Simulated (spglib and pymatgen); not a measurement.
**LaTaO$_{4}$ in P2₁/c**

Space group P2₁/c (No. 14); a = 7.671 Å, b = 5.572 Å, c = 7.815 Å, α = 90.00°, β = 101.21°, γ = 90.00°

| atom | site | symmetry | x | y | z |
|---|---|---|---|---|---|
| La | 4e | 1 | 0.3456 | 0.2275 | 0.0979 |
| Ta | 4e | 1 | 0.1667 | 0.7339 | 0.3036 |
| O | 4e | 1 | 0.6648 | 0.4900 | 0.1359 |
| O | 4e | 1 | 0.6182 | 0.0163 | 0.1685 |
| O | 4e | 1 | 0.1673 | 0.8366 | 0.0526 |
| O | 4e | 1 | 0.0532 | 0.4167 | 0.2087 |

Do the factor-group analysis of the Γ-point phonons.

Point group 2/m, 24 atoms in the primitive cell, 72 modes. Γ = 18Ag + 18Bg + 18Au + 18Bu. Acoustic: Au + 2Bu. IR active: 17Au + 16Bu. Raman active: 18Ag + 18Bg. Silent: none. (Labels as in phonopy's character tables, standard setting.)

The structure is the DFT-relaxed one (GGA, GGA+U or r2SCAN) of Materials Project entry mp-4421. (spglib and pymatgen; tolerance 0.01 Å.)
